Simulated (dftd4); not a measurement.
HNa, charge -1, doublet, at the geometry of the source list (a state made from the parent by changing its charge; the spin is typed, not shown lowest); D4 for blyp (dftd4).

dftd4 was given this input:
```
$ dftd4 mol.xyz --func blyp --charge -1 --json dftd4.json --noedisp

# file mol.xyz
2

Na     0.43450000     0.13180000    -0.63540000
H     -0.43450000    -0.13180000     0.63540000
```

Predict the main parts of the log of this dftd4 run.


```
                    ____  _____ _____     ____  _  _
      -------------|  _ \|  ___|_   _|---|  _ \| || |------------
     |             | | | | |_    | | ___ | | | | || |_           |
     |             | |_| |  _|   | ||___|| |_| |__   _|          |
     |             |____/|_|     |_|     |____/   |_|            |
     |             ===================================           |
     |            E. Caldeweyher, S. Ehlert & S. Grimme          |
     |          Mulliken Center for Theoretical Chemistry        |
     |                    University of Bonn                     |
      -----------------------------------------------------------

Rational (Becke-Johnson) damping: blyp-D4-ATM
---------------------
  s6         1.0000
  s8         2.3408
  s9         1.0000
  a1         0.4449
  a2         4.0933
 alp        16.0000
--------------------

Dispersion energy:      -7.6743396194589E-03 Eh

[Info] JSON dump of results written to 'dftd4.json'
```
